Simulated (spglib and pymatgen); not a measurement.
# K$_{2}$MnO$_{4}$: one structure

```yaml
crystal:
  lattice:
    - [7.61975, 0.00000, 0.00000]
    - [0.00000, 5.81574, 0.00000]
    - [0.00000, 0.00000, 10.29982]
  atoms:
    - { symbol: K, position: [0.83823, 0.75000, 0.91384] }
    - { symbol: K, position: [0.16177, 0.25000, 0.08616] }
    - { symbol: K, position: [0.66177, 0.25000, 0.41384] }
    - { symbol: K, position: [0.33823, 0.75000, 0.58616] }
    - { symbol: K, position: [0.01273, 0.75000, 0.30376] }
    - { symbol: K, position: [0.98727, 0.25000, 0.69624] }
    - { symbol: K, position: [0.48727, 0.25000, 0.80376] }
    - { symbol: K, position: [0.51273, 0.75000, 0.19624] }
    - { symbol: Mn, position: [0.77089, 0.75000, 0.57964] }
    - { symbol: Mn, position: [0.22911, 0.25000, 0.42036] }
    - { symbol: Mn, position: [0.72911, 0.25000, 0.07964] }
    - { symbol: Mn, position: [0.27089, 0.75000, 0.92036] }
    - { symbol: O, position: [0.98600, 0.75000, 0.58083] }
    - { symbol: O, position: [0.01400, 0.25000, 0.41917] }
    - { symbol: O, position: [0.51400, 0.25000, 0.08083] }
    - { symbol: O, position: [0.48600, 0.75000, 0.91917] }
    - { symbol: O, position: [0.70042, 0.75000, 0.42812] }
    - { symbol: O, position: [0.29958, 0.25000, 0.57188] }
    - { symbol: O, position: [0.79958, 0.25000, 0.92812] }
    - { symbol: O, position: [0.20042, 0.75000, 0.07188] }
    - { symbol: O, position: [0.69296, 0.52134, 0.65370] }
    - { symbol: O, position: [0.30704, 0.47866, 0.34630] }
    - { symbol: O, position: [0.80704, 0.47866, 0.15370] }
    - { symbol: O, position: [0.19296, 0.52134, 0.84630] }
    - { symbol: O, position: [0.19296, 0.97866, 0.84630] }
    - { symbol: O, position: [0.80704, 0.02134, 0.15370] }
    - { symbol: O, position: [0.30704, 0.02134, 0.34630] }
    - { symbol: O, position: [0.69296, 0.97866, 0.65370] }
```

### Question
Write the same structure as an XYZ file.

### Answer

```xyz
28
Lattice="7.6197 0.0000 0.0000 0.0000 5.8157 0.0000 0.0000 0.0000 10.2998" Properties=species:S:1:pos:R:3 pbc="T T T"
K      6.3871     4.3618     9.4124
K      1.2326     1.4539     0.8874
K      5.0425     1.4539     4.2625
K      2.5772     4.3618     6.0373
K      0.0970     4.3618     3.1287
K      7.5228     1.4539     7.1711
K      3.7129     1.4539     8.2786
K      3.9069     4.3618     2.0212
Mn     5.8740     4.3618     5.9702
Mn     1.7458     1.4539     4.3296
Mn     5.5556     1.4539     0.8203
Mn     2.0641     4.3618     9.4795
O      7.5131     4.3618     5.9824
O      0.1067     1.4539     4.3174
O      3.9166     1.4539     0.8325
O      3.7032     4.3618     9.4673
O      5.3370     4.3618     4.4096
O      2.2827     1.4539     5.8903
O      6.0926     1.4539     9.5595
O      1.5272     4.3618     0.7404
O      5.2802     3.0320     6.7330
O      2.3396     2.7838     3.5668
O      6.1494     2.7838     1.5831
O      1.4703     3.0320     8.7167
O      1.4703     5.6916     8.7167
O      6.1494     0.1241     1.5831
O      2.3396     0.1241     3.5668
O      5.2802     5.6916     6.7330
```

The structure is the DFT-relaxed one (GGA, GGA+U or r2SCAN) of Materials Project entry mp-504636. Analysis: spglib and pymatgen, 0.01 Å.
